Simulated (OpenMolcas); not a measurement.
System: Mn(F)(Cl)(NH3)2, isolated, at a loosely converged GFN2-xTB geometry, the same for all spins.

```xyz
11

Mn     0.0000     0.0000     0.0000
F     -1.1465     1.2736    -0.7174
Cl     0.1372    -0.5039     2.0740
N      2.1608     0.7974    -0.6717
H      2.9022     0.4745    -0.0554
H      2.0739     1.8064    -0.5553
H      2.4362     0.6185    -1.6326
N     -0.6076    -1.9805    -1.2079
H     -1.2971    -2.4451    -0.6189
H      0.1212    -2.6532    -1.4271
H     -1.0681    -1.7074    -2.0727
```

Parameters from state-averaged CASSCF(5,5) on the 3d orbitals, ANO-RCC-VDZP on Mn, F, Cl, N and ANO-RCC-VDZ on H, scalar-relativistic DKH2, RICD integrals (OpenMolcas):

| Quantity | Value |
|---|---|
| B (Racah) | 1066 cm⁻¹ |
| C (Racah) | 4001 cm⁻¹ |
| One-electron ligand-field levels | 0, 2290, 3050, 5520, 7640 cm⁻¹ |

The parameters are least-squares fits to the active-space integrals of the highest spin's orbitals (rms remainder 290 cm⁻¹), not to the state energies.

Problem. List the lowest spin-free CASSCF states.

Solution. 
```tsv
state	orbital degeneracy	energy (cm⁻¹)
sextet (non-degenerate)	1	0.0
quartet (non-degenerate)	1	28220
quartet (non-degenerate)	1	28480
quartet (non-degenerate)	1	29060
quartet (non-degenerate)	1	29140
quartet (non-degenerate)	1	29670
quartet (non-degenerate)	1	29850
quartet (non-degenerate)	1	30050
quartet (non-degenerate)	1	30270
```

Ligand-to-metal charge-transfer configurations lie outside the minimal active space. All energies are vertical, at one fixed geometry that need not be a minimum. CASSCF on this space leaves out dynamic correlation. The species was generated by rule and need not be a known compound.
